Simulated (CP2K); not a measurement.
Input and output of a self-consistent single point for SrAuO2 (P1, 8 atoms in the cell) (CP2K)

Method of the run: LDA (Pade form), GPW, DZVP-MOLOPT-SR-GTH basis, GTH-PADE potentials (GTH_POTENTIALS) (CP2K 2026.2).

The input file:

```
&GLOBAL
  PROJECT scf
  RUN_TYPE ENERGY_FORCE
  PRINT_LEVEL MEDIUM
&END GLOBAL
&FORCE_EVAL
  METHOD Quickstep
  STRESS_TENSOR ANALYTICAL
  &DFT
    BASIS_SET_FILE_NAME BASIS_MOLOPT
    POTENTIAL_FILE_NAME GTH_POTENTIALS
    &QS
      METHOD GPW
      EPS_DEFAULT 1E-10
    &END QS
    &MGRID
      CUTOFF 500
      REL_CUTOFF 60
      NGRIDS 5
    &END MGRID
    &SCF
      SCF_GUESS ATOMIC
      EPS_SCF 1E-7
      MAX_SCF 100
      ADDED_MOS 11
      &DIAGONALIZATION
        ALGORITHM STANDARD
      &END DIAGONALIZATION
      &MIXING
        METHOD BROYDEN_MIXING
        ALPHA 0.2
        NBUFFER 12
        BETA 1.5
      &END MIXING
    &END SCF
    &KPOINTS
      SCHEME MONKHORST-PACK 3 3 5
    &END KPOINTS
    &XC
      &XC_FUNCTIONAL PADE
      &END XC_FUNCTIONAL
    &END XC
    &PRINT
      &MO
        EIGENVALUES T
        OCCUPATION_NUMBERS T
        NDIGITS 8
        FILENAME mo
        &EACH
          QS_SCF 0
        &END EACH
        ADD_LAST NUMERIC
      &END MO
      &MULLIKEN ON
      &END MULLIKEN
    &END PRINT
  &END DFT
  &SUBSYS
    &CELL
      A 6.13774500 0.00000000 0.00000000
      B -1.95020000 5.81967600 0.00000000
      C -0.00116100 -0.00161300 3.67159900
      PERIODIC XYZ
    &END CELL
    &COORD
      SCALED
      Sr       0.50063100     0.02260100    -0.00809400
      Sr       0.01288800     0.50478600     0.01434700
      Au       0.00291600    -0.00204300     0.51408500
      Au       0.50713400     0.50054700     0.48735100
      O        0.68893000     0.28407600     0.47048100
      O        0.30782600     0.71522800     0.51589100
      O        0.72706700     0.73102200     0.80805400
      O        0.25260800     0.24378400     0.19788500
    &END COORD
    &KIND Sr
      BASIS_SET DZVP-MOLOPT-SR-GTH-q10
      POTENTIAL GTH-PADE-q10
    &END KIND
    &KIND Au
      BASIS_SET DZVP-MOLOPT-SR-GTH-q11
      POTENTIAL GTH-PADE-q11
    &END KIND
    &KIND O
      BASIS_SET DZVP-MOLOPT-SR-GTH-q6
      POTENTIAL GTH-PADE-q6
    &END KIND
  &END SUBSYS
  &PRINT
    &FORCES ON
    &END FORCES
    &STRESS_TENSOR ON
    &END STRESS_TENSOR
  &END PRINT
&END FORCE_EVAL
```

Output (repeated stretches shortened):

```
 GLOBAL| Method name                                                        CP2K
 GLOBAL| Project name                                                        scf
 GLOBAL| Run type                                                   ENERGY_FORCE

 CELL| Volume [angstrom^3]:                                           131.148368
 CELL| Vector a [angstrom]:       6.138     0.000     0.000   |a| =     6.137745
 CELL| Vector b [angstrom]:      -1.950     5.820     0.000   |b| =     6.137745
 CELL| Vector c [angstrom]:      -0.001    -0.002     3.672   |c| =     3.671600
 CELL| Angle (b,c), alpha [degree]:                                    90.018110
 CELL| Angle (a,c), beta  [degree]:                                    90.018118
 CELL| Angle (a,b), gamma [degree]:                                   108.526236
 CELL| Numerically orthorhombic:                                              NO
 CELL| Periodicity                                                           XYZ

 DFT| Spin restricted Kohn-Sham (RKS) calculation                            RKS
 DFT| Multiplicity                                                             1
 DFT| Number of spin states                                                    1
 DFT| Charge                                                                   0
 DFT| XC density smoothing                                                  NONE
 DFT| XC derivatives                                                          PW

 QS| Method:                                                                 GPW
 QS| Density plane wave grid type                        NON-SPHERICAL FULLSPACE
 QS| Number of grid levels:                                                    5
 QS| Density cutoff [a.u.]:                                                250.0
 QS| Multi grid cutoff [a.u.]: 1) grid level                               250.0
   [... lines left out ...]
 BRILLOUIN| Wavefunction type                                            COMPLEX
 BRILLOUIN| List of Kpoints [2 Pi/Bohr]                                       23
 BRILLOUIN| Number           Weight            X              Y              Z
 BRILLOUIN|     1           0.04444       -0.33333       -0.33333       -0.40000
 BRILLOUIN|     2           0.04444       -0.33333       -0.33333       -0.20000
 BRILLOUIN|     3           0.04444       -0.33333       -0.33333        0.00000
   [... 20 lines left out ...]
 *******************************************************************************

 Extrapolation method: initial_guess

 Re-scaling the density matrix to get the right number of electrons
                  # Electrons              Trace(P)               Scaling factor
                           66                66.000                        1.000

 Number of electrons:                                                         66
 Number of occupied orbitals:                                                 33
 Number of molecular orbitals:                                                44

 Number of orbital functions:                                                130
 Number of independent orbital functions:                                    130
 SCF WAVEFUNCTION OPTIMIZATION

  Step     Update method      Time    Convergence         Total energy    Change
     1 NoMix/Diag. 0.20E+00      -     1.83686072      -192.5062448617 -1.93E+02
     2 Broy./Diag. 0.20E+00      -     0.12939318      -190.6993269060  1.81E+00
     3 Broy./Diag. 0.20E+00      -     0.27137030      -192.4300703901 -1.73E+00
     4 Broy./Diag. 0.20E+00      -     0.03553369      -193.9018467799 -1.47E+00
     5 Broy./Diag. 0.20E+00      -     0.04985832      -192.3805212922  1.52E+00
     6 Broy./Diag. 0.20E+00      -     0.01930801      -191.8768602285  5.04E-01
     7 Broy./Diag. 0.20E+00      -     0.01276184      -192.0284440822 -1.52E-01
   [... 19 lines left out ...]
    27 Broy./Diag. 0.20E+00      -     0.00000057      -192.2671328310  4.86E-06
    28 Broy./Diag. 0.20E+00      -     0.00000023      -192.2671298359  3.00E-06
    29 Broy./Diag. 0.20E+00      -     0.00000010      -192.2671290094  8.27E-07
    30 Broy./Diag. 0.20E+00      -     0.00000017      -192.2671286311  3.78E-07
    31 Broy./Diag. 0.20E+00      -     0.00000005      -192.2671288290 -1.98E-07
  *** SCF run converged in    31 steps ***

  Electronic density on regular grids:        -65.9999999954        0.0000000046
  Core density on regular grids:               65.9999999940       -0.0000000060
  Total charge density on r-space grids:       -0.0000000015
  Total charge density g-space grids:          -0.0000000015

  Overlap energy of the core charge distribution:               0.00000016814900
  Self energy of the core charge distribution:               -397.29394438901539
  Core Hamiltonian energy:                                    108.27243219100512
  Hartree energy:                                             129.41519267957381
  Exchange-correlation energy:                                -32.66080947867244

  Total energy:                                              -192.26712882895993

                     Mulliken Population Analysis

 #  Atom  Element  Kind  Atomic population                           Net charge
       1     Sr       1          8.812355                              1.187645
       2     Sr       1          8.820576                              1.179424
       3     Au       2         11.090329                             -0.090329
       4     Au       2         10.823710                              0.176290
       5     O        3          6.672679                             -0.672679
       6     O        3          6.675478                             -0.675478
       7     O        3          6.532106                             -0.532106
       8     O        3          6.572766                             -0.572766
 # Total charge                             66.000000                 -0.000000

 ENERGY| Total FORCE_EVAL ( QS ) energy [hartree]           -192.267129402362229

 FORCES| Atomic forces [hartree/bohr]
 FORCES|   Atom     x               y               z               |f|
 FORCES|      1  2.59182590E-03 -1.58649507E-02 -5.24898813E-03   1.69105321E-02
 FORCES|      2  1.08186034E-03  1.70852207E-03 -8.11066122E-04   2.17882944E-03
 FORCES|      3 -8.55895760E-03 -9.40926787E-03  1.91180702E-03   1.28625457E-02
 FORCES|      4 -3.69879524E-02 -1.98872379E-04 -3.36052742E-03   3.71408308E-02
 FORCES|      5  2.93666892E-02  1.07249920E-03  7.64122006E-03   3.03634803E-02
 FORCES|      6 -7.23505941E-03 -7.34333880E-03 -6.75369189E-03   1.23240847E-02
 FORCES|      7  3.08309331E-02  2.78595807E-02 -7.08144721E-03   4.21526935E-02
 FORCES|      8 -1.07396681E-02  2.25889575E-03  1.40880101E-02   1.78581945E-02
 FORCES| Sum     3.49671083E-04  8.30680065E-05  3.85316394E-04
 FORCES| Total atomic force                                       5.26914494E-04

 STRESS| Analytical stress tensor [bar]
 STRESS|                        x                   y                   z
 STRESS|      x       -4.64778874463E+04  -2.62221965530E+04   2.09768858834E+04
 STRESS|      y       -2.62221965530E+04  -7.20604784340E+04   2.63703478915E+04
 STRESS|      z        2.09768858834E+04   2.63703478915E+04  -5.81631410809E+04
 STRESS| 1/3 Trace                                            -5.89005023204E+04
```

The run converged in 31 iterations.

The starting cell comes from a database of computed structures (which also holds hypothetical and non-ambient phases and stackings), without a prior relaxation at this level. Its atoms were displaced at random from the sites of space group no. 12. Values carry the incompleteness of an atom-centred basis. With a pressure of about -6 GPa the cell is away from its equilibrium volume at this level. Forces in this geometry exceed 1 eV/Å.

Cost on one core of a shared machine: roughly 60 s.
